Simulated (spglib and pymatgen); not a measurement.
ZrAlFe4 structure problem

The cell below is in an arbitrary setting: basis, origin, orientation and order of atoms are not standard.

```xyz
6
Lattice="3.4339 -3.4339 0.0000 6.8677 6.8677 6.8677 3.4339 0.0000 3.4339" Properties=species:S:1:pos:R:3 pbc="T T T"
Al    11.9799     3.1795     8.8331
Fe     7.6819    -1.1185     4.5351
Fe     5.9764    -1.1185     2.8296
Fe     9.4102     4.0437     7.9690
Fe     4.2480     0.6099     2.8296
Zr    10.2630     1.4626     7.1162
```

Problem. Find the space group, the conventional cell and the occupied Wyckoff positions.

Solution. Cubic, point group -43m, Pearson symbol cF24; the primitive cell holds 6 atoms. Sites, in one of the equivalent choices of origin:

Space group F-43m (No. 216); a = 6.868 Å, b = 6.868 Å, c = 6.868 Å, α = 90.00°, β = 90.00°, γ = 90.00°

```tsv
atom	site	symmetry	x	y	z
Zr	4b	-43m	0.5000	0.5000	0.5000
Al	4c	-43m	0.2500	0.2500	0.2500
Fe	16e	.3m	0.8758	0.8758	0.8758
```

Coordinates from mp-1215319 of the Materials Project (computed, not measured). Worked out with spglib and pymatgen to 0.01 Å.
